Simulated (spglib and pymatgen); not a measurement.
Space group Pnma (No. 62); a = 5.8274 Å, b = 7.8437 Å, c = 5.4054 Å, α = 90.00°, β = 90.00°, γ = 90.00°

| atom | site | symmetry | x | y | z |
|---|---|---|---|---|---|
| Pr | 4c | .m. | 0.0728 | 0.7500 | 0.0222 |
| Rh | 4b | -1 | 0.0000 | 0.0000 | 0.5000 |
| O | 8d | 1 | 0.1976 | 0.0509 | 0.8119 |
| O | 4c | .m. | 0.0300 | 0.2500 | 0.3963 |

In the conventional cell, repeated periodically, the Pr atom at (0.0728, 0.7500, 0.0222) of the first cell is replaced by Sc; no atom relaxes.

### Question
What space group results, and how do the sites split?

### Answer
Monoclinic, point group m (order 2, from 8), Pearson symbol mP20. (No energy is implied.) Sites in one of the equivalent settings:

Space group Pm (No. 6); a = 5.4054 Å, b = 7.8437 Å, c = 5.8274 Å, α = β = γ = 90.00°

```tsv
atom	site	symmetry	x	y	z
Pr	1a	m	0.4778	0.0000	0.5728
Pr	1b	m	0.5222	0.5000	0.4272
Pr	1b	m	0.9778	0.5000	0.9272
Sc	1a	m	0.0222	0.0000	0.0728
Rh	2c	1	0.5000	0.2500	0.0000
Rh	2c	1	0.0000	0.2500	0.5000
O	2c	1	0.8120	0.3008	0.1976
O	2c	1	0.1881	0.1991	0.8024
O	2c	1	0.3119	0.1991	0.3024
O	2c	1	0.6881	0.3008	0.6976
O	1b	m	0.3963	0.5000	0.0300
O	1a	m	0.6037	0.0000	0.9700
O	1a	m	0.8963	0.0000	0.4700
O	1b	m	0.1037	0.5000	0.5300
```

Structure: Materials Project mp-4789, relaxed with DFT. By spglib and pymatgen, symprec 0.01 Å.
